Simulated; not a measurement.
# SiGe2 (model cell, started as cuprite): from the cell to its phonons, part 2 of 2

Task: relax SiGe2 (model cell, started as cuprite), then find its harmonic phonons.

DFT r2SCAN, scalar-relativistic, plane waves, PAW.

So far. Step 3 (Relaxation, k-mesh 8×8×8): Little changed from the start: no atom moved by 0.005 Å and no cell edge by 0.1 %. The relaxed cell has a = 5.288 Å (conventional setting).

The structure was built from a prototype and need not be the compound's stable phase.

**4. Relaxing to small forces for the phonons**

Phonons need a cell at rest on their own settings, so the relaxation is repeated with tight tolerances on forces and stress on the k mesh and occupations of the first response run.

Input file input.yaml:

```yaml
crystal:
  lattice:
    - [5.2875750615, 0.0, 0.0]
    - [0.0, 5.2875750615, 0.0]
    - [0.0, 0.0, 5.2875750615]
  atoms:
    - { symbol: Si, position: [0.0, 0.0, 0.0] }
    - { symbol: Si, position: [0.5, 0.5, 0.5] }
    - { symbol: Ge, position: [0.25, 0.25, 0.25] }
    - { symbol: Ge, position: [0.75, 0.75, 0.25] }
    - { symbol: Ge, position: [0.75, 0.25, 0.75] }
    - { symbol: Ge, position: [0.25, 0.75, 0.75] }
kpoints:
  mp_grid: { grid: [8, 8, 8] }
hamiltonian:
  xc: r2scan
scf:
  occupations: { method: methfessel_paxton, width: 0.2 }
output:
  forces: true
  stress: true
  eigenvalues: true
  write_density: true
  write_potential: true
  elf: true
  volumetric_format: npy
relax:
  adjacent_minimum: "off"
  f_tol: 0.001
  max_steps: 60
  cell: { stress_tol: 0.01 }
```

Started as:

```bash
$ dft run input.yaml --threads 8 --pin off --max-ram 14336MiB --backend cpu --events-out ev --progress --plain --runs-dir out
```

Numbers of over 12 decimals in the logs are rounded to 6 here.

The program printed:

```text
[...]
Crystal: 6 atoms, lattice volume = 147.832 Å³
Basis set: ecut = 500 eV, 3743 PW (Γ), exchange–correlation on 160×160×160 points (64 copies of the dense FFT grid, shifted against one another)
Bands: 39, of which v1, the nominal top of the filled ones, is band 32 counted from 1 (31 counted from 0)
Symmetry: 48 space group operations
[...]
k-points: 35 of 512
[...]
--- Relaxed structure (2 steps of the walk, 2 accepted, 1 SCFs on fresh bases) ---
[...]
cell:  # Å, volume = 147.8699 Å³
    - [5.288022, 0, 0]
    - [0, 5.288022, 0]
    - [0, 0, 5.288022]
  atoms:
    - { symbol: Si, position: [0, 0, 0] }
    - { symbol: Si, position: [0.5, 0.5, 0.5] }
    - { symbol: Ge, position: [0.25, 0.25, 0.25] }
    - { symbol: Ge, position: [0.75, 0.75, 0.25] }
    - { symbol: Ge, position: [0.75, 0.25, 0.75] }
    - { symbol: Ge, position: [0.25, 0.75, 0.75] }
[key lines of the parts left out:]
SCF converged after 6 iterations
Free energy (F): -18483.464807 eV
Fermi energy:    6.467396 eV
P = ⅓ Tr σ = 0.0075 GPa (0.075 kbar)
```

Wall time 20 s (8 threads of Arm Neoverse N1, shared host); peak memory 1.1 GiB.

Little changed from the start: no atom moved by 0.005 Å and no cell edge by 0.1 %.

This step gave:

```
pressure : 0.007522 GPa
```

Electrostatic potential energy in the ac plane at fractional y = 0.250, with atoms of Ge within 0.2 Å of it. With pseudopotentials it is smooth inside the atoms' cores, unlike the true potential.

Values in eV, 14 rows by 15 columns, each cell a mean:
```
  6   7   8   9   9   9  10   9   8   5   1  -1   1   4   6
  7   8   9  10  10  10  10   9   5  -4 -18 -22 -18  -6   4
  7   9  10  10  10  10  10   8   1 -16 -30 -33 -30 -17   0
  7   9  10  10  10  10   9   7   0 -18 -31 -34 -32 -20  -1
  8  10  10  10  10   9   9   7   3 -10 -25 -28 -25 -12   3
  9  10  10  10   9   9   8   7   5   1  -7 -11  -7   1   7
 10   9   8   7   7   7   7   6   6   6   5   4   5   7   9
  9   7   3  -1  -1   2   5   6   7   8   8   9   9  10  10
  7   1 -11 -20 -21 -12   0   6   8   9   9  10  10  10  10
  6  -7 -24 -32 -32 -24  -7   5   8   9  10  10  10  10   9
  5  -9 -26 -33 -33 -27  -9   4   9  10  10  10  10  10   9
  5  -3 -19 -28 -28 -20  -3   6   9  10  10  10  10   9   8
  6   3  -3 -10 -11  -3   4   8  10  10  10   9   9   8   7
  6   6   6   5   5   7   8   9  10   9   8   7   7   7   6
```
Columns run along a (5.3 Å; values clipped at the 3rd and 97th percentile), rows up along c (5.3 Å). Atoms in or near the plane, at fractional coordinates: Ge at (0.25, 0.25), Ge at (0.75, 0.75).

Valence density in the ac plane at fractional y = 0.250, with atoms of Ge within 0.2 Å of it. It is the smooth field of the valence electrons, not physical close to the nuclei.

Ten steps, logarithmic in the rise over the least value, from '_' (0 e/Å³) to '@' (35 e/Å³), each cell a mean:
```
____________________..........
__________________..::----....
________________..::**%%##--..
________________..--##@@%%--..
________________..::==**++::..
________________....::::....__
____________________..________
______........________________
__..::--==::....______________
__..==%%%%==::..______________
__::++@@@@++::________________
....--++**--..________________
__....::::..__________________
____....______________________
```
Columns run along a (5.3 Å), rows up along c (5.3 Å). Atoms in or near the plane, at fractional coordinates: Ge at (0.25, 0.25), Ge at (0.75, 0.75).

ELF in the ac plane at fractional y = 0.250, with atoms of Ge within 0.2 Å of it. It is the smooth field of the valence electrons, not physical close to the nuclei.

Ten even steps from '0' (0.04) to '9' (0.62), each cell a mean:
```
655543235777899
742110157644589
731000267510158
720000377500047
520001379731357
421233479976667
345677767887764
467779976554432
665447995311013
763003785200014
862002675100015
985214674100125
898666752122335
789877533467776
```
Columns run along a (5.3 Å), rows up along c (5.3 Å). Atoms in or near the plane, at fractional coordinates: Ge at (0.25, 0.25), Ge at (0.75, 0.75).

The forces vanish by symmetry and the pressure is 0.008 GPa, within the tolerances set. The cell now holds 24.64 Å³/atom.

**5. Modes at Γ**

The zone centre comes first: it holds the modes that light can see, as far as symmetry allows. No field response is asked, since the mesh shows no gap.

input.yaml, the sections that differ from step 4:

```yaml
crystal:
  lattice:
    - [5.2880224348, 0.0, 0.0]
    - [0.0, 5.2880224348, 0.0]
    - [0.0, 0.0, 5.2880224348]
  atoms:
    - { symbol: Si, position: [0.0, 0.0, 0.0] }
    - { symbol: Si, position: [0.5, 0.5, 0.5] }
    - { symbol: Ge, position: [0.25, 0.25, 0.25] }
    - { symbol: Ge, position: [0.75, 0.75, 0.25] }
    - { symbol: Ge, position: [0.75, 0.25, 0.75] }
    - { symbol: Ge, position: [0.25, 0.75, 0.75] }
output:
  eigenvalues: true
phonons:
  method: dfpt
# kpoints, hamiltonian, scf: as in step 4
# relax: removed
```

The program printed:

```text
[...]
Crystal: 6 atoms, lattice volume = 147.870 Å³
Basis set: ecut = 500 eV, 3743 PW (Γ), exchange–correlation on 200×200×200 points (125 copies of the dense FFT grid, shifted against one another)
Bands: 39, of which v1, the nominal top of the filled ones, is band 32 counted from 1 (31 counted from 0)
Symmetry: 48 space group operations
k-points: 150 of 512 (irreducible under 2 space group operations, time reversal used)
[...]
SCF iter   1: F=—  HF=-18483.439119 eV  |F-HF|=—  |Δ(HF+E_count)|=         —  Δρ=7.76e-3  dr2=7.84e-2  dr2_τ=1.52e-2  ethr=1.77e-3  ⟨swp⟩=6.8  Hψ=23684  notcnv=0
[...]
SCF iter  11: F=-18483.464807 eV  HF=-18483.464807 eV  |F-HF|=1.46e-11  |Δ(HF+E_count)|=  1.82e-11  S|Δr|=    0.00e0  Δρ=1.91e-8  dr2=4.58e-13  dr2_τ=3.65e-15  ethr=1.00e-12  ⟨swp⟩=10.0  Hψ=27137  notcnv=0
the search or the solves at the SCF's close seem to have found levels that the self-consistency loop had missed (the run counts 1). By its estimate they hold under 1e-12 electrons; where the run keeps them, the occupations were computed again with them
SCF 1 converged in 11 iterations: F = -18483.464807 eV  dr2 = 4.58e-13
[...]
DFPT response loops at Γ: preconditioner auto → Kerker (q_TF=auto, 2.373 Å⁻¹) (partly filled bands, converged f_vac=0.000); β = 1.00, the filter's whole step (`scf.mixing.beta` (0.50) is not read by the response loops under this deck's `scf.mixing.preconditioner`; to damp them name `kerker` or `kerker_dos`, under which they read `scf.mixing.beta`, and type it under 1.00, their step now; both keys bind the ground state too); Broyden in place of MSR1
SCF converged after 11 iterations
[...]
Free energy (F): -18483.464807 eV
[...]
Internal energy: -18483.460287 eV  (E = F + TS)
E sigma→0 (E₀):  -18483.463677 eV
Entropy (-TS):   -0.004520 eV (-0.753 meV/atom)
Fermi energy:    6.467396 eV
[...]
--- Band table (eV; the first three rows and the last of 150) ---
  k-point 0: bands = [... 28 lower, 3.5441, 3.5441, 4.8426, 7.4552, 7.4552, 7.4552, 8.0962, 8.0962, ... 3 higher]
  k-point 1: bands = [... 28 lower, 3.6280, 3.7368, 5.3159, 7.0288, 7.0288, 7.0934, 8.1783, 8.3564, ... 3 higher]
  k-point 2: bands = [... 28 lower, 3.8783, 4.2690, 6.2165, 6.3433, 6.6720, 6.6720, 7.8428, 7.9130, ... 3 higher]
  k-point 149: bands = [... 28 lower, 5.7808, 5.7808, 5.7808, 6.6814, 8.2710, 8.2710, 9.0991, 9.0991, ... 3 higher]
--- Phonons (Γ-DFPT): 2 representative perturbations + reference, on 150 of 512 k-points (Σ response iterations 16) ---
  k mesh reduced under 2 symmetry operations, with k and −k counted as one. Each operation leaves every solved perturbation unchanged. A smaller set is not considered because the functional reads the kinetic-energy density
  ASR residual: 1.043e-4 → 0.000e0 eV/Å²; symmetrization residual: 1.400e-6 eV/Å²
  ASR residual per site (eV/Å²): 3.80e-5 3.80e-5 1.04e-4 1.04e-4 1.04e-4 1.04e-4
  Γ frequencies (cm⁻¹): -151.74 -151.74 -151.74 -141.16 -141.16 -107.88 -107.88 -107.88 0.00 0.00 0.00 287.82 302.39 302.39 302.39 437.05 437.05 437.05
  non-analytic LO–TO correction: not included (Born effective charges unavailable; polar crystals: no LO–TO splitting at Γ)
```

Run time: 4 min. Hardware: 8 threads; peak memory 5.1 GiB; 32 min of CPU time.

The column dr2 measures how far the density is from self-consistency, as an energy; F and HF (Harris–Foulkes) agree once it is small.

This step gave:

| Quantity | Value |
| --- | --- |
| sum-rule residual before enforcement | 1.04e-4 eV/Å² |
| point group | m-3m |
| highest optical mode at the zone centre (no LO-TO term) | 437.1 cm⁻¹ |
| lowest optical zone-centre mode | -151.7 cm⁻¹ |

Patterns of degenerate modes are one choice out of their space. Modes at Γ, with each element's share of the kinetic energy (negative means imaginary):

```csv
mode,frequency (cm⁻¹),symmetry,Si %,Ge %
1,-151.7,T2u,0,100
2,-151.7,T2u,0,100
3,-151.7,T2u,0,100
4,-141.2,Eu,0,100
5,-141.2,Eu,0,100
6,-107.9,T1u,27,73
7,-107.9,T1u,27,73
8,-107.9,T1u,27,73
9,0.0,acoustic,16,84
10,0.0,acoustic,16,84
11,0.0,acoustic,16,84
12,287.8,A2u,0,100
13,302.4,T2g,100,0
14,302.4,T2g,100,0
15,302.4,T2g,100,0
16,437.1,T1u,57,43
17,437.1,T1u,57,43
18,437.1,T1u,57,43
```

Displacements in mode 1 (-151.7 cm⁻¹), the largest set to 1:
```
Si1  0.00  0.00  0.00
Si2  0.00  0.00  0.00
Ge3 -1.00  0.59  0.41
Ge4 -0.20 -0.20 -0.41
Ge5  0.20 -0.59 -0.80
Ge6  1.00  0.20  0.80
```

Displacements in mode 8 (-107.9 cm⁻¹), the largest set to 1:
```
Si1 -0.78  1.00 -0.19
Si2 -0.78  1.00 -0.19
Ge3  0.55 -0.67  0.15
Ge4  0.74 -0.48 -0.07
Ge5 -0.44  0.29 -0.84
Ge6 -0.25  0.09  0.92
```

Before it was imposed, the acoustic sum rule was missed by 1.0e-4 eV/Å². Small misses are needed for a sound result but don't prove that mesh and cutoff are converged. The lowest optical mode is imaginary, 151.7i cm⁻¹, so the energy falls along it.

**6. Response at finite wavevector**

Stability and thermal properties need the whole zone. Linear response on a 2×2×2 q mesh gives force constants as far as a supercell of that size would.

input.yaml: that of step 5 with these lines changed.

```diff
@@ -22 +22,8 @@
   method: dfpt
+  qmesh: [2, 2, 2]
+  temperatures: { t_max: 1000, t_step: 50 }
+  qpath:
+    path:
+      - [[0.0, 0.0, 0.0], [0.0, 0.5, 0.0], [0.5, 0.5, 0.0], [0.0, 0.0, 0.0], [0.5, 0.5, 0.5], [0.0, 0.5, 0.0]]
+      - [[0.5, 0.5, 0.5], [0.5, 0.5, 0.0]]
+    npoints: 10
```

The program printed:

```text
Warning: phonons: the dynamical matrix that this run interpolates holds no multipole term above the dipole-dipole one, and a site of this crystal is no centre of inversion, so its interpolated transverse optical and acoustic branches and sound speeds can stay off near Gamma, and the density of states and the thermodynamics with them. What a run solves at a wave vector of phonons.qpoints, Gamma apart, where the deck admits one, is free of this, and under fd what a larger phonons.supercell samples
[...]
Crystal: 6 atoms, lattice volume = 147.870 Å³
Basis set: ecut = 500 eV, 3743 PW (Γ), exchange–correlation on 200×200×200 points (125 copies of the dense FFT grid, shifted against one another)
Bands: 39, of which v1, the nominal top of the filled ones, is band 32 counted from 1 (31 counted from 0)
Symmetry: 48 space group operations
k-points: 150 of 512 (irreducible under 2 space group operations, time reversal used)
[...]
SCF iter   1: F=—  HF=-18483.439119 eV  |F-HF|=—  |Δ(HF+E_count)|=         —  Δρ=7.76e-3  dr2=7.84e-2  dr2_τ=1.52e-2  ethr=1.77e-3  ⟨swp⟩=6.8  Hψ=23684  notcnv=0
[...]
SCF iter  11: F=-18483.464807 eV  HF=-18483.464807 eV  |F-HF|=1.46e-11  |Δ(HF+E_count)|=  1.82e-11  S|Δr|=    0.00e0  Δρ=1.91e-8  dr2=4.58e-13  dr2_τ=3.65e-15  ethr=1.00e-12  ⟨swp⟩=10.0  Hψ=27137  notcnv=0
[...]
SCF 1 converged in 11 iterations: F = -18483.464807 eV  dr2 = 4.58e-13
[...]
Basis set: ecut = 500 eV, 3743 PW (Γ), exchange–correlation on 160×160×160 points (64 copies of the dense FFT grid, shifted against one another)
k-points: 35 of 512
[...]
SCF iter   4: F=-18483.464807 eV  HF=-18483.464807 eV  |F-HF|=1.82e-11  |Δ(HF+E_count)|=  7.28e-12  S|Δr|=    0.00e0  Δρ=6.70e-8  dr2=4.50e-12  dr2_τ=1.48e-13  ethr=1.00e-12  ⟨swp⟩=3.8  Hψ=3294  notcnv=0
SCF 2 converged in 4 iterations: F = -18483.464807 eV  dr2 = 4.50e-12
[...]
phonons: the bands overlap, so this run is a metal and interpolates without the dipole-dipole term. If the crystal is really an insulator or semiconductor, its LO-TO splitting is missing
[...]
NSCF: frozen V_eff on 35 k-points
WARN: eigensolver did not converge in 2 slots of this pass, the one above among them; of largest residual over every band (k=3): 1 band(s) unlocked (lowest unlocked band 38, counted from 0; max residual 7.71e-3 eV among the unlocked bands, 7.71e-3 eV over every band); of lowest unlocked band (k=3): band 38
[...]
SCF converged after 11 iterations
[...]
Free energy (F): -18483.464807 eV
[...]
Internal energy: -18483.460287 eV  (E = F + TS)
E sigma→0 (E₀):  -18483.463677 eV
Entropy (-TS):   -0.004520 eV (-0.753 meV/atom)
Fermi energy:    6.467396 eV
[...]
--- Band table (eV; the first three rows and the last of 150) ---
  k-point 0: bands = [... 28 lower, 3.5441, 3.5441, 4.8426, 7.4552, 7.4552, 7.4552, 8.0962, 8.0962, ... 3 higher]
  k-point 1: bands = [... 28 lower, 3.6280, 3.7368, 5.3159, 7.0288, 7.0288, 7.0934, 8.1783, 8.3564, ... 3 higher]
  k-point 2: bands = [... 28 lower, 3.8783, 4.2690, 6.2165, 6.3433, 6.6720, 6.6720, 7.8428, 7.9130, ... 3 higher]
  k-point 149: bands = [... 28 lower, 5.7808, 5.7808, 5.7808, 6.6814, 8.2710, 8.2710, 9.0991, 9.0991, ... 3 higher]
[...]
ASR residual: 1.043e-4 → 0.000e0 eV/Å²; symmetrization residual: 1.400e-6 eV/Å²
  ASR residual per site (eV/Å²): 3.80e-5 3.80e-5 1.04e-4 1.04e-4 1.04e-4 1.04e-4
[...]
--- Phonons (arbitrary-q DFPT): 4 irreducible q on the 2×2×2 mesh ---
  q = [0.0000, 0.0000, 0.0000] (star 1, of the zone-centre solve; hermiticity 2.75e-7, symmetrization 3.45e-8): -151.74 -151.74 -151.74 -141.16 -141.16 -107.88 -107.88 -107.88 -0.00 0.00 0.00 287.82 302.39 302.39 302.39 437.05 437.05 437.05
  q = [0.0000, 0.0000, -0.5000] (star 3, 4 solved perturbations in 610 linear systems a pass and spin channel, the states on 260 of 512 k-point pairs; hermiticity 4.04e-7, symmetrization 8.20e-13): -144.39 -144.39 -126.30 -126.30 -120.32 -120.32 -95.41 -95.41 -17.78 -17.78 153.15 153.15 290.21 290.21 384.95 384.95 439.76 439.76
[...]
sum rule: each row above includes the acoustic sum rule's correction from the zone centre's row sums; it moved no ω² by more than (0.84 cm⁻¹)²
  mesh force constants: q→R imaginary residual 2.79e-17; ASR residual 1.043e-4 → 0.000e0 eV/Å²; symmetrization residual 1.599e-14 eV/Å²
  interpolated dispersion: 62 rows × 18 modes
  density of states and harmonic sums: on the 12×12×12 q-mesh, interpolated from the force constants of a 2×2×2 supercell (no non-analytic term)
  largest difference from the sums on the solved wave vectors: F 6.94e-2 eV, S 9.30e-5 and C_V 2.35e-5 eV/K
  zero-point energy: 0.156629 eV/cell   skipped modes (ω ≤ 0): 841, of them read as no rigid motion or as one in doubt: 838 (9.975e0 modes/cell left out, lowest -179.55 cm⁻¹)   left out of the sums: 5.54e-1 of the cell's modes: C_V's classical limit lies that fraction below 3 k_B per atom; for a crystal, a wire or a layer, F and S can be off by more, and a phonons.interpolated_qmesh denser along its periods is the remedy for the sampling
```

The job ended after 23 min (8 threads; peak memory 6 GiB; 3 h of CPU time).

Numbers from this step:

| Property | Result |
| --- | --- |
| lowest frequency on the path | -179.5 cm⁻¹ |
| highest frequency on the path or at a solved wavevector | 439.8 cm⁻¹ |
| lowest mode on the q mesh (acoustic modes at Γ apart) | -179.6 cm⁻¹ |

Frequencies (cm⁻¹) solved at each irreducible wavevector; negative means imaginary. Frequencies by wavevector, by row:

```csv
q in reciprocal lattice units,star,mode 1,mode 2,mode 3,mode 4,mode 16,mode 17,mode 18
0 0 0,1,-151.7,-151.7,-151.7,-141.2,437.1,437.1,437.1
0 0 -0.5,3,-144.4,-144.4,-126.3,-126.3,384.9,439.8,439.8
0 -0.5 -0.5,3,-159.7,-159.7,-131.2,-131.2,388,435.9,435.9
-0.5 -0.5 -0.5,1,-179.6,-179.6,-179.6,-110.3,437.2,437.2,437.2
```

Interpolated from a 2×2×2 q mesh. Phonon branches along the path, in cm⁻¹:

```csv
point,branch 1,branch 2,branch 3,branch 4,branch 15,branch 16,branch 17,branch 18
Γ,-152,-152,-152,-141,302,437,437,437
halfway,-149,-142,-138,-138,342,422,438,438
X,-144,-144,-126,-126,385,385,440,440
halfway,-151,-151,-136,-136,387,387,438,438
M,-160,-160,-131,-131,388,388,436,436
halfway,-149,-145,-140,-140,358,414,436,438
Γ,-152,-152,-152,-141,302,437,437,437
halfway,-159,-159,-133,-128,353,417,436,436
R,-180,-180,-180,-110,299,437,437,437
halfway,-164,-163,-145,-127,356,414,437,437
X,-144,-144,-126,-126,385,385,440,440
jump to R,-180,-180,-180,-110,299,437,437,437
halfway,-172,-172,-157,-118,343,423,437,437
M,-160,-160,-131,-131,388,388,436,436
```

The phonon density of states has structure finer than the step of the table below, so its rows give means over 25 cm⁻¹, whole bins alone (the curve runs from -182 to 442 cm⁻¹). Peaks (cm⁻¹: height): -147.5: 0.125, -137.5: 0.139, -112.5: 0.113, -92.5: 0.124, -37.5: 0.0782, 287.5: 0.147, 437.5: 0.398.

Tetrahedra on a 12×12×12 mesh, mean over bins of 5 cm-1. Interpolated from a 2×2×2 q mesh. Phonon density of states against wavenumber; means over each step:

```csv
wavenumber (cm⁻¹),phonon density of states (1/cm⁻¹/cell)
-150,0.0908
-125,0.0960
-100,0.0901
-75,0.0230
-50,0.0180
-25,0.0580
0,0.00448
25,9.1e-4
50,0.00257
75,0.00520
100,0.0104
125,0.0172
150,0.00505
175,0.0137
200,0.0145
225,0.00662
250,0.00289
275,0.0291
300,0.0515
325,0.00380
350,0.0184
375,0.0178
400,0.0217
425,0.0578
```

The partial phonon density of states has structure finer than the step of the table below, so its rows give means over 20 cm⁻¹, whole bins alone (the curve runs from -189 to 463 cm⁻¹). Peaks (cm⁻¹: height): Ge -135.4: 0.111, -114.9: 0.0968, -90.3: 0.0959, -37.0: 0.0440, 438.3: 0.0688; Si -37.0: 0.0221, 290.8: 0.117, 438.3: 0.0980.

Phonopy on the run's constants, 11x11x11 mesh, Gaussian sigma 4.7 cm-1. Interpolated from a 2×2×2 q mesh. Partial phonon density of states against wavenumber; means over each step; values in 1/cm⁻¹/cell:

```csv
wavenumber (cm⁻¹),Ge,Si
-160,0.0618,0.00276
-140,0.102,0.00169
-120,0.0878,0.00148
-100,0.0829,0.00461
-80,0.0428,9.7e-4
-60,9.0e-4,3.7e-4
-40,0.0318,0.0160
-20,0.0309,0.0150
0,0.00330,0.00144
20,0.00119,5.9e-4
40,0.00117,5.1e-4
60,0.00233,0.00119
80,0.00382,0.00218
100,0.00612,0.00377
120,0.0106,0.00679
140,0.00595,0.00392
160,0.00397,0.00274
180,0.00873,0.00614
200,0.00831,0.00592
220,0.00462,0.00320
240,0.00254,0.00164
260,0.00119,7.5e-4
280,0.00114,0.0523
300,4.8e-4,0.0465
320,9.9e-4,0.00189
340,0.00439,0.00613
360,0.00999,0.0132
380,0.00628,0.00848
400,0.00902,0.0126
420,0.0131,0.0183
440,0.0391,0.0557
```

Symmetry leaves 4 wavevectors to solve. The lowest mode among them, the acoustic zeros apart, lies at q = (-0.5, -0.5, -0.5) and is imaginary, 179.6i cm⁻¹, so the energy falls along it.

**7. Results**

| Quantity | Value |
| --- | --- |
| space group after relaxation (within 0.01 Å) | Pn-3m |
| volume per atom | 24.6 Å³ |
| electronic character | no gap on this mesh |
| highest optical mode at the zone centre (no LO-TO term) | 437 cm⁻¹ |
| lowest optical zone-centre mode | -152 cm⁻¹ |
| lowest mode on the q mesh (acoustic modes at Γ apart) | -180 cm⁻¹ |
| highest frequency on the path or at a solved wavevector | 440 cm⁻¹ |
| imaginary modes on the 2×2×2 q mesh | yes |

**Reading.** Modes are clearly imaginary (beyond 10i cm⁻¹) at 4 of the 4 irreducible wavevectors, most at q = (-0.5, -0.5, -0.5) (179.6i cm⁻¹), so this structure is not a minimum of the energy. The optical modes at Γ span -152 to 437 cm⁻¹ (negative means imaginary). With no gap, or one that is small against the smearing, the frequencies hang on the k mesh and the smearing, most of all near Kohn anomalies. A phonon run warned that its eigensolver left some bands unconverged in a pass. The starting cell was built on a prototype and not taken from a measurement, so the phase need not exist. These are harmonic frequencies at zero temperature: anharmonic shifts, linewidths and thermal expansion are left out.

[Logs are printed without paths, hosts, clocks, repeated set-up lines and the standing remarks that a program may print on its own settings, such as how far it seeks lower states.]

[Hosts, paths, dates, database ids (printed as entryN), source tags and the programs' standing remarks are cut or masked in the printed files.]
